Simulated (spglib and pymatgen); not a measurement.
```cif
data_As8Pt8Sr4
_chemical_formula_sum 'Sr4 As8 Pt8'
_space_group_name_H-M_alt 'P 1'
_space_group_IT_number 1
_cell_length_a 10.09418
_cell_length_b 4.52564
_cell_length_c 8.99836
_cell_angle_alpha 90.000
_cell_angle_beta 90.794
_cell_angle_gamma 90.000
loop_
_space_group_symop_operation_xyz
  'x, y, z'
loop_
_atom_site_label
_atom_site_type_symbol
_atom_site_fract_x
_atom_site_fract_y
_atom_site_fract_z
_atom_site_occupancy
Sr1 Sr 0.24853 0.23959 0.62628 1
Sr2 Sr 0.75147 0.76041 0.37372 1
Sr3 Sr 0.75147 0.73959 0.87372 1
Sr4 Sr 0.24853 0.26041 0.12628 1
As1 As 0.00058 0.74565 0.62359 1
As2 As 0.99942 0.25435 0.37641 1
As3 As 0.99942 0.24565 0.87641 1
As4 As 0.00058 0.75435 0.12359 1
As5 As 0.37141 0.79460 0.38630 1
As6 As 0.62859 0.20540 0.61370 1
As7 As 0.62859 0.29460 0.11370 1
As8 As 0.37141 0.70540 0.88630 1
Pt1 Pt 0.50216 0.32273 0.35868 1
Pt2 Pt 0.49784 0.67727 0.64132 1
Pt3 Pt 0.49784 0.82273 0.14132 1
Pt4 Pt 0.50216 0.17727 0.85868 1
Pt5 Pt 0.87961 0.25339 0.12574 1
Pt6 Pt 0.12039 0.74661 0.87426 1
Pt7 Pt 0.12039 0.75339 0.37426 1
Pt8 Pt 0.87961 0.24661 0.62574 1
```

Question: What is the symmetry of this crystal? Give space group, standard cell and sites.

Answer: Monoclinic, point group 2/m, Pearson symbol mP20; the primitive cell holds 20 atoms. Sites, in one of the equivalent choices of origin:

Space group P2₁/c (No. 14); a = 10.094 Å, b = 4.526 Å, c = 8.998 Å, α = γ = 90.00°, β = 90.79°

```tsv
atom	site	symmetry	x	y	z
Sr	4e	1	0.2485	0.2604	0.1263
As	4e	1	0.0006	0.7543	0.1236
As	4e	1	0.6286	0.2946	0.1137
Pt	4e	1	0.5022	0.3227	0.3587
Pt	4e	1	0.1204	0.7534	0.3743
```

The structure is the DFT-relaxed one (GGA, GGA+U or r2SCAN) of Materials Project entry mp-571534. By spglib and pymatgen, symprec 0.01 Å.
